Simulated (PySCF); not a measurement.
C5H6O2, SMILES O1[C@H](OC=C)C=C1. Geometry optimised at PBE-D3(BJ)/def2-SVP. The structure was generated by enumeration; whether it is a known compound was not checked. One conformer was computed; it need not be the lowest.

Computed equilibrium geometry at PBE-D3(BJ)/def2-SVP (PySCF confirms it by a frequency run) as bond lengths and angles (one conformer of several):
Atoms: C1 C2 O3 C4 C5 C6 O7 H8 H9 H10 H11 H12 H13. Bonds (Å): C1–C2 1.345, C1–H8 1.099, C1–H9 1.098, C2–O3 1.372, C2–H10 1.101, O3–C4 1.380, C4–C5 1.509, C4–O7 1.505, C4–H11 1.115, C5–C6 1.352, C5–H12 1.093, C6–O7 1.384, C6–H13 1.101. Angles (°): C2–C1–H8 122.9, C2–C1–H9 118.8, H8–C1–H9 118.3, C1–C2–O3 127.2, C1–C2–H10 123.1, O3–C2–H10 109.8, C2–O3–C4 117.5, O3–C4–C5 117.0, O3–C4–O7 114.2, O3–C4–H11 111.2, C5–C4–O7 88.3, C5–C4–H11 117.2, O7–C4–H11 106.5, C4–C5–C6 86.2, C4–C5–H12 135.3, C6–C5–H12 138.3, C5–C6–O7 100.1, C5–C6–H13 139.4, O7–C6–H13 120.4, C4–O7–C6 85.3.
